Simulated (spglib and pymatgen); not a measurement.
## LaSBr structure problem

```
CELL_PARAMETERS angstrom
      7.01557     0.00000     0.00000
      0.00000    14.08718     0.00000
      0.00000     0.00000     7.19842
ATOMIC_POSITIONS crystal
  La 0.25749 0.09313 0.96848
  La 0.74251 0.90687 0.03152
  La 0.24251 0.90687 0.46848
  La 0.75749 0.09313 0.53152
  La 0.75749 0.40687 0.03152
  La 0.24251 0.59313 0.96848
  La 0.74251 0.59313 0.53152
  La 0.25749 0.40687 0.46848
  S  0.99940 0.47714 0.74243
  S  0.00060 0.52286 0.25757
  S  0.50060 0.52286 0.24243
  S  0.49940 0.47714 0.75757
  S  0.49940 0.02286 0.25757
  S  0.50060 0.97714 0.74243
  S  0.00060 0.97714 0.75757
  S  0.99940 0.02286 0.24243
  Br 0.15785 0.20591 0.60727
  Br 0.84215 0.79409 0.39273
  Br 0.34215 0.79409 0.10727
  Br 0.65785 0.20591 0.89273
  Br 0.65785 0.29409 0.39273
  Br 0.34215 0.70591 0.60727
  Br 0.84215 0.70591 0.89273
  Br 0.15785 0.29409 0.10727
```

### Question
Give the reciprocal lattice vectors (with 2π) and the volume of the Brillouin zone.

### Answer
rows in 1/Å:
```
0.8956  0.0000  0.0000
0.0000  0.4460  0.0000
0.0000  0.0000  0.8729
```

Zone volume 0.3487 Å⁻³.

### Question
Reduce the Γ-centred 6×4×6 Monkhorst–Pack mesh by symmetry and time reversal: how many points are left?

### Answer
48 of 144.

Structure: Materials Project mp-1211452, relaxed with DFT. Worked out with spglib and pymatgen to 0.01 Å.
